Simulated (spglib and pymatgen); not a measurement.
A powder of LiY(BH4)4 is tetragonal.

Simulated powder pattern, Cu Kα, λ = 1.54184 Å (kinematic, ideal powder, no thermal factors, no anomalous dispersion; the 18 strongest lines at most, above 1 %, up to 2θ = 90°):

```csv
2θ (°),I/Imax (%)
13.98,100
14.10,99
19.91,90
20.00,55
24.48,80
31.64,26
31.81,22
31.87,22
34.80,28
34.95,41
40.46,25
40.64,14
43.05,27
43.18,20
45.69,12
48.02,23
54.37,12
54.55,15
```

Task: Assign Miller indices and find the cell.

Result: Centring P, a = b = 6.279 Å, c = 6.333 Å, α = β = γ = 90.00°. Lines: 13.98° (001), 14.10° (100), 19.91° (101), 20.00° (110), 24.48° (111), 31.64° (102), 31.81° (201), 31.87° (210), 34.80° (112), 34.95° (211), 40.46° (202), 40.64° (220), 43.05° (212), 43.18° (221), 45.69° (310), 48.02° (311), 54.37° (213), 54.55° (312). The structure behind the pattern has space group P-42m (No. 111); the lines alone need not fix it.

Coordinates from mp-1190102 of the Materials Project (computed, not measured). Worked out with spglib and pymatgen to 0.01 Å.
